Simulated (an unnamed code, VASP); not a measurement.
# Cross-check of AsP between VASP and the unnamed code

Wanted: the spread between two codes on one cell, functional and k mesh. The cell is generated by rule, not measured, and may not be a known phase. The cell comes out of the VASP series on this material, whose earlier steps may have relaxed, scaled or displaced it; both programs get it as it stands.

Method: plane waves, with VASP 6.6.1 beside it; band structure at HSE06, in the unnamed code.

The structure was built from a prototype and need not be the compound's stable phase.

### 1. The starting structure

The structure is cubic, space group Pm-3m (No. 221). The conventional cell has a = 3.213 Å, b = 3.213 Å, c = 3.213 Å, α = 90.00°, β = 90.00°, γ = 90.00°. Nearest to As lie 8 P at 2.78 Å. Nearest to P lie 8 As at 2.78 Å. Farther neighbours are not listed.

As a file:

```cif
data_structure
_symmetry_space_group_name_H-M 'P 1'
_symmetry_Int_Tables_number 1
_cell_length_a 3.2130
_cell_length_b 3.2130
_cell_length_c 3.2130
_cell_angle_alpha 90.000
_cell_angle_beta 90.000
_cell_angle_gamma 90.000
_cell_volume 33.17
loop_
_atom_site_label
_atom_site_type_symbol
_atom_site_fract_x
_atom_site_fract_y
_atom_site_fract_z
_atom_site_occupancy
As1 As 0.00000 0.00000 0.00000 1
P2 P 0.50000 0.50000 0.50000 1
```

### 2. VASP: band structure, HSE06

Levels along a path test the potential and the projectors away from the mesh points.

Lines of VASP's logs that name or quote its potential files are left out.

Input file INCAR:

```
SYSTEM = AsP
PREC = Accurate
ENCUT = 400
EDIFF = 1E-06
NELM = 100
ISMEAR = 0
SIGMA = 0.02
LREAL = .FALSE.
ALGO = Normal
LHFCALC = .TRUE.
AEXX = 0.25
GGA = PE
HFSCREEN = 0.2
LASPH = .TRUE.
NBANDS = 11
PRECFOCK = Fast
LORBIT = 11
LWAVE = .FALSE.
LCHARG = .FALSE.
KPAR = 4
ISIF = 2
```

Input file POSCAR:

```
AsP
1.0
    3.2129500000      0.0000000000      0.0000000000
    0.0000000000      3.2129500000      0.0000000000
    0.0000000000      0.0000000000      3.2129500000
As P
1 1
Direct
    0.0000000000      0.0000000000      0.0000000000
    0.5000000000      0.5000000000      0.5000000000
```

Input file KPOINTS:

```
Automatic mesh
0
Gamma
4 4 4
0 0 0
```

Input file KPOINTS_OPT:

```
Line mode
8
Line-mode
Reciprocal
  0.00000000   0.00000000   0.00000000 GAMMA
  0.00000000   0.50000000   0.00000000 X

  0.00000000   0.50000000   0.00000000 X
  0.50000000   0.50000000   0.00000000 M

  0.50000000   0.50000000   0.00000000 M
  0.00000000   0.00000000   0.00000000 GAMMA

  0.00000000   0.00000000   0.00000000 GAMMA
  0.50000000   0.50000000   0.50000000 R

  0.50000000   0.50000000   0.50000000 R
  0.00000000   0.50000000   0.00000000 X

  0.50000000   0.50000000   0.00000000 M
  0.50000000   0.50000000   0.50000000 R
```

Potentials, in the order of the species: As and P (PBE family, release 64).

Started as:

```sh
> mpirun -np 4 vasp_std
```

Numbers of over 12 decimals in the logs are rounded to 6 here.

The log of the run:

```text
[banner, memory and clock lines left out]
running    4 mpi-ranks, on    1 nodes
 distrk:  each k-point on    1 cores,    4 groups
 distr:  one band on    1 cores,    1 groups

 POSCAR found type information on POSCAR AsP
 POSCAR found :  2 types and       2 ions
 LDA part: xc-table for (Slater+PW92), standard interpolation
 found WAVECAR, reading the header
 POSCAR, INCAR and KPOINTS ok, starting setup
 FFT: planning ... GRIDC
 FFT: planning ... GRID_SOFT
 FFT: planning ... GRID
 reading WAVECAR
 the WAVECAR file was read successfully
 initial charge from wavefunction
 entering main loop
       N       E                     dE             d eps       ncg     rms          rms(c)
DAV:   1    -0.105850129174E+02   -0.10585E+02   -0.38692E-01   223   0.445E+00    0.149E+00
DAV:   2    -0.105839450317E+02    0.10679E-02   -0.16755E-03   244   0.342E-01    0.943E-01
DAV:   3    -0.105824339692E+02    0.15111E-02   -0.87183E-04   244   0.163E-01    0.521E-01
DAV:   4    -0.105820018654E+02    0.43210E-03   -0.38162E-04   238   0.107E-01    0.279E-01
DAV:   5    -0.105818827178E+02    0.11915E-03   -0.11388E-04   247   0.582E-02    0.149E-01
DAV:   6    -0.105818504801E+02    0.32238E-04   -0.31809E-05   244   0.305E-02    0.796E-02
DAV:   7    -0.105818423494E+02    0.81307E-05   -0.84866E-06   247   0.160E-02    0.429E-02
DAV:   8    -0.105818406501E+02    0.16993E-05   -0.22727E-06   220   0.835E-03    0.233E-02
DAV:   9    -0.105818405979E+02    0.52222E-07   -0.61380E-07   134   0.447E-03
   1 F= -.10581841E+02 E0= -.10581841E+02  d E =-.105680E-38
 Start KPOINTS_OPT (optional k-point list driver)
k-point batch [1-10\48]
       N       E                     dE             ncg
DAV:   1     0.467106879899E+03   -0.96723E+03      220
DAV:   2     0.213296221926E+03   -0.25381E+03      281
DAV:   3     0.194515119805E+03   -0.18781E+02      250
DAV:   4     0.194302817422E+03   -0.21230E+00      281
DAV:   5     0.194301437075E+03   -0.13803E-02      276
DAV:   6     0.194301429399E+03   -0.76761E-05      275
DAV:   7     0.194301429339E+03   -0.60150E-07      227
[...]
k-point batch [41-48\48]
       N       E                     dE             ncg
DAV:   1     0.659655428421E+03   -0.28726E+04      176
DAV:   2     0.500293075135E+03   -0.15936E+03      223
DAV:   3     0.492192787751E+03   -0.81003E+01      199
DAV:   4     0.492051547256E+03   -0.14124E+00      226
DAV:   5     0.492049258669E+03   -0.22886E-02      237
DAV:   6     0.492049206864E+03   -0.51805E-04      193
DAV:   7     0.492049205910E+03   -0.95398E-06      180
```

OUTCAR, selected parts (step 2):

```text
ion  position               nearest neighbor table
   1  0.000  0.000  0.000-   2 2.78   2 2.78   2 2.78   2 2.78   2 2.78   2 2.78   2 2.78   2 2.78

  LATTYP: Found a simple cubic cell.
 ALAT       =     3.2129500000

 Subroutine GETGRP returns: Found 48 space group operations
 (whereof 48 operations were pure point group operations)

The static configuration has the point symmetry O_h .

 Found     10 irreducible k-points:

   k-points           NKPTS =     10   k-points in BZ     NKDIM =     64   number of bands    NBANDS=     11

   dimension x,y,z NGX =    24 NGY =   24 NGZ =   24
   dimension x,y,z NGXF=    48 NGYF=   48 NGZF=   48

   ENCUT  =  400.0 eV  29.40 Ry    5.42 a.u.   5.24  5.24  5.24*2*pi/ulx,y,z

   NELECT =      10.0000    total number of electrons

 k-points in reciprocal lattice and weights: Automatic mesh
   0.00000000  0.00000000  0.00000000       0.016
   0.25000000  0.00000000  0.00000000       0.094
   0.50000000  0.00000000  0.00000000       0.047
   0.25000000  0.25000000  0.00000000       0.188
   0.50000000  0.25000000  0.00000000       0.188
   0.50000000  0.50000000  0.00000000       0.047
   0.25000000  0.25000000  0.25000000       0.125
   0.50000000  0.25000000  0.25000000       0.188
   0.50000000  0.50000000  0.25000000       0.094
   0.50000000  0.50000000  0.50000000       0.016

  exchange ACFDT corr.  =         0.00000000  see jH, gK, PRB 81, 115126

 average (electrostatic) potential at core
       1 -43.8328       2 -77.9627

 E-fermi :   8.4266

 k-point     1 :       0.0000    0.0000    0.0000
  band No.  band energies     occupation
      1      -9.6405      2.00000
      2       1.8127      2.00000
      3       5.0780      2.00000
      4       5.0780      2.00000
      5       5.0780      2.00000
      6      11.4970      0.00000
      7      11.4970      0.00000
      8      15.3057      0.00000
      9      15.3057      0.00000
     10      15.3057      0.00000
    ...

 k-point     2 :       0.2500    0.0000    0.0000
  band No.  band energies     occupation
      1      -8.7012      2.00000
      2      -1.5544      2.00000
      3       5.8659      2.00000
      4       6.0505      2.00000
      5       6.0505      2.00000
      6      12.4112      0.00000
      7      12.4143      0.00000
      8      12.7396      0.00000
      9      12.7396      0.00000
     10      16.4964      0.00000
    ...

 k-point     3 :       0.5000    0.0000    0.0000
  band No.  band energies     occupation
      1      -6.1455      2.00000
      2      -5.6679      2.00000
      3       8.2421      2.00000
      4       8.6087      0.00000
      5       8.6087      0.00000
      6       8.6927      0.00000
      7       9.0852      0.00000
      8       9.0852      0.00000
    ...

  Total        0.2427092      0.2427092      0.2427092      0.0000000     -0.0000000      0.0000000
  in kB       11.7242464     11.7242464     11.7242464      0.0000000     -0.0000000      0.0000000
  external PRESSURE =      11.7242464 kB  Pullay stress =       0.0000000 kB

  energy-cutoff  :      400.00
  volume of cell :       33.17
      direct lattice vectors                 reciprocal lattice vectors
     3.212950000  0.000000000  0.000000000     0.311240449  0.000000000  0.000000000
     0.000000000  3.212950000  0.000000000     0.000000000  0.311240449  0.000000000
     0.000000000  0.000000000  3.212950000     0.000000000  0.000000000  0.311240449

 POSITION                                       TOTAL-FORCE (eV/Angst)
 -----------------------------------------------------------------------------------
      0.00000      0.00000      0.00000         0.000000      0.000000      0.000000
      1.60648      1.60648      1.60648         0.000000      0.000000      0.000000
 -----------------------------------------------------------------------------------
    total drift:                                0.000013      0.000002      0.000017

  FREE ENERGIE OF THE ION-ELECTRON SYSTEM (eV)
  ---------------------------------------------------
  free  energy   TOTEN  =       -10.5818405979 eV

  energy  without entropy=      -10.5818405979  energy(sigma->0) =      -10.58184060

 total charge
# of ion       s       p       d       tot
------------------------------------------
    1        1.399   1.194   0.064   2.657
    2        1.146   1.209   0.000   2.355
--------------------------------------------------
tot          2.545   2.402   0.064   5.012

[... 3 further parts left out ...]
```

The run ends at a pressure of 1.17 GPa.

(Part 1 of 2 ends here.)

[Lines on the potential files, build, host, timing and source positions are cut from VASP's logs without a mark.]

[Logs are printed without paths, hosts, clocks, repeated set-up lines and the standing remarks that a program may print on its own settings, such as how far it seeks lower states.]

[Hosts, paths, dates, database ids (printed as entryN), source tags and the programs' standing remarks are cut or masked in the printed files.]
